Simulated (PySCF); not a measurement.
## Worked example: chemical shift, span and skew from a shielding tensor

C₄H₅ClSi, SMILES C(=C)C#C[SiH2]Cl. Atoms are numbered in the order given.

```xyz
11

C     -3.4729    -0.9365     1.0640
C     -2.6354    -1.4980     0.1751
C     -1.3323    -1.0087    -0.1178
C     -0.2089    -0.6044    -0.3843
Si     1.4608     0.0073    -0.7716
Cl     1.8845     1.6835     0.3851
H     -3.1907    -0.0447     1.6291
H     -4.4629    -1.3620     1.2437
H     -2.9486    -2.3931    -0.3762
H      2.4703    -1.0361    -0.4611
H      1.5407     0.3999    -2.2011
```

Geometry optimised at B3LYP-D3(BJ)/def2-SVP. This is a generated structure with no PubChem entry under its InChIKey; it may be hypothetical.

GIAO shieldings from PySCF with B3LYP/pcSseg-1, non-relativistic, no solvent. The symmetric part of the tensor of C4 has the principal values 8.7, 29.3, 215.2 ppm. The same nucleus in TMS has σ = 181.3 ppm at this level (PySCF, at its B3LYP-D3(BJ)/def2-TZVP geometry). Without spin–orbit terms, shifts of atoms bonded to Cl or Br come out too high.

Q: Work out the isotropic shielding, the ¹³C shift against TMS, the span and the skew.

A: 
σ(iso) = (σ11 + σ22 + σ33)/3 = 84.4 ppm. δ = σ(ref) − σ(iso) = 181.3 − (84.4) = 96.9 ppm.
Span Ω = σ33 − σ11 = 206.5 ppm. Skew κ = 3(σ(iso) − σ22)/Ω = 0.80. Tumbling in solution averages the tensor to δ; in a static solid the shielding alone would spread this spin-1/2 line over Ω.
